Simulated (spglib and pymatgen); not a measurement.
A powder of TbGa₅Co is tetragonal.

Simulated powder pattern, Co Kα, λ = 1.79026 Å (kinematic, ideal powder, no thermal factors, no anomalous dispersion; the 18 strongest lines at most, above 1 %, up to 2θ = 90°):

```json
[
 {"2θ (°)": "15.18", "I/Imax (%)": "4.6"},
 {"2θ (°)": "24.75", "I/Imax (%)": "23"},
 {"2θ (°)": "30.63", "I/Imax (%)": "2.3"},
 {"2θ (°)": "38.61", "I/Imax (%)": "56"},
 {"2θ (°)": "39.77", "I/Imax (%)": "14"},
 {"2θ (°)": "46.68", "I/Imax (%)": "20"},
 {"2θ (°)": "47.41", "I/Imax (%)": "100"},
 {"2θ (°)": "50.76", "I/Imax (%)": "56"},
 {"2θ (°)": "57.27", "I/Imax (%)": "5.0"},
 {"2θ (°)": "59.84", "I/Imax (%)": "1.9"},
 {"2θ (°)": "63.77", "I/Imax (%)": "3.6"},
 {"2θ (°)": "66.35", "I/Imax (%)": "6.4"},
 {"2θ (°)": "69.51", "I/Imax (%)": "2.8"},
 {"2θ (°)": "71.42", "I/Imax (%)": "23"},
 {"2θ (°)": "74.62", "I/Imax (%)": "18"},
 {"2θ (°)": "75.04", "I/Imax (%)": "8.8"},
 {"2θ (°)": "85.73", "I/Imax (%)": "6.6"},
 {"2θ (°)": "87.33", "I/Imax (%)": "12"}
]
```

Problem. Index the lines and give the lattice centring and cell parameters.

Solution. Centring P, a = 4.1768 Å, b = 4.1768 Å, c = 6.7782 Å, α = 90.00°, β = 90.00°, γ = 90.00°. Lines: 15.18° (001), 24.75° (100), 30.63° (002), 38.61° (111), 39.77° (102), 46.68° (003), 47.41° (112), 50.76° (200), 57.27° (210), 59.84° (113), 63.77° (004), 66.35° (212), 69.51° (104), 71.42° (203), 74.62° (220), 75.04° (114), 85.73° (204), 87.33° (311). The structure behind the pattern has space group P4/mmm (No. 123); the lines alone need not fix it.

Coordinates from mp-1025288 of the Materials Project (computed, not measured). Analysis: spglib and pymatgen, 0.01 Å.
